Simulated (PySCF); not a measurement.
AlF, triplet, geometry from GFN2-xTB (such geometries of metal compounds can be far from the true shape) (the spin is typed, not shown lowest). Base run: TPSS/pcseg-1 in PySCF.

Here is a job for PySCF.
```python
from pyscf import gto, scf, dft

mol = gto.Mole()
mol.atom = '''
    Al   -0.00000000   -0.00000000   -0.68863415
    F     0.00000000    0.00000000    0.99469377
'''
mol.basis = 'pcseg-1'
mol.spin = 2
mol.verbose = 5
mol.build()

mf = dft.UKS(mol)
mf.xc = 'tpss'
mf.kernel()
```

The base run was repeated with changes; each row names its change, and settings that it needs were set with it.

```json
[
 {"change": "base", "E (Eh)": "-342.20323", "HOMO (eV)": "-3.27", "dipole (D)": "2.38", "<S^2>": "2.001", "outcome": "converged"},
 {"change": "functional = lc_wpbe", "E (Eh)": "-342.03756", "HOMO (eV)": "-6.45", "dipole (D)": "2.71", "<S^2>": "2.001", "outcome": "converged"},
 {"change": "functional = pw91,pw91", "E (Eh)": "-342.13735", "HOMO (eV)": "-3.23", "dipole (D)": "2.40", "<S^2>": "2.001", "outcome": "converged"},
 {"change": "functional = o3lyp", "E (Eh)": "-342.13207", "HOMO (eV)": "-3.49", "dipole (D)": "2.53", "<S^2>": "2.001", "outcome": "converged"},
 {"change": "functional = pbe0; dispersion = d3zero", "E (Eh)": "-341.96711", "HOMO (eV)": "-4.13", "dipole (D)": "2.69", "<S^2>": "2.001", "outcome": "converged"},
 {"change": "functional = wb97x_v", "E (Eh)": "-342.09148", "HOMO (eV)": "-6.01", "dipole (D)": "2.73", "<S^2>": "2.001", "outcome": "converged"},
 {"change": "functional = m06", "E (Eh)": "-342.12085", "HOMO (eV)": "-3.80", "dipole (D)": "2.99", "<S^2>": "2.002", "outcome": "converged"},
 {"change": "functional = blyp; dispersion = d3bj", "E (Eh)": "-342.18327", "HOMO (eV)": "-2.94", "dipole (D)": "2.40", "<S^2>": "2.001", "outcome": "converged"},
 {"change": "functional = x3lyp", "E (Eh)": "-342.13261", "HOMO (eV)": "-3.85", "dipole (D)": "2.66", "<S^2>": "2.001", "outcome": "converged"},
 {"change": "functional = mn12l", "E (Eh)": "-", "HOMO (eV)": "-", "dipole (D)": "-", "<S^2>": "-", "outcome": "not converged"},
 {"change": "functional = b3lyp5", "E (Eh)": "-342.11468", "HOMO (eV)": "-3.75", "dipole (D)": "2.65", "<S^2>": "2.001", "outcome": "converged"},
 {"change": "functional = blyp", "E (Eh)": "-342.18213", "HOMO (eV)": "-2.94", "dipole (D)": "2.40", "<S^2>": "2.001", "outcome": "converged"},
 {"change": "functional = m062x", "E (Eh)": "-342.12308", "HOMO (eV)": "-4.66", "dipole (D)": "2.62", "<S^2>": "2.001", "outcome": "converged"}
]
```

Absolute energies of different levels of theory aren't comparable as measures of quality.

Open shells are given as the SCF converged; they aren't shown to be the lowest states, and a large step between rows can be another state.
